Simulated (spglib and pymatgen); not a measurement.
Na2NiO2: a form to analyse

Space group Cmc2₁ (No. 36); a = 2.865 Å, b = 10.216 Å, c = 8.301 Å, α = β = γ = 90.00°

| atom | site | symmetry | x | y | z |
|---|---|---|---|---|---|
| Na | 4a | m.. | 0.0000 | 0.3953 | 0.1524 |
| Na | 4a | m.. | 0.0000 | 0.1486 | 0.3308 |
| Ni | 4a | m.. | 0.0000 | 0.1220 | 0.9984 |
| O | 4a | m.. | 0.0000 | 0.7223 | 0.0935 |
| O | 4a | m.. | 0.0000 | 0.4802 | 0.4102 |

Task: With the formal charges Na +1, Ni +2, O -2, give the electrostatic site potentials and the Ewald energy per formula unit.

Result: Ewald energy -78.91 eV per Na2NiO2 (-7614 kJ/mol). Potentials: Na (4a at 0.000, 0.395, 0.152) -10.86 V, Na (4a at 0.000, 0.149, 0.331) -10.63 V, Ni (4a) -24.65 V, O (4a at 0.000, 0.722, 0.094) 21.70 V, O (4a at 0.000, 0.480, 0.410) 21.82 V (zero of potential: the cell average). This is the point-charge term alone, without repulsion, polarisation or covalency.

Coordinates from mp-18765 of the Materials Project (computed, not measured). (spglib and pymatgen; tolerance 0.01 Å.)
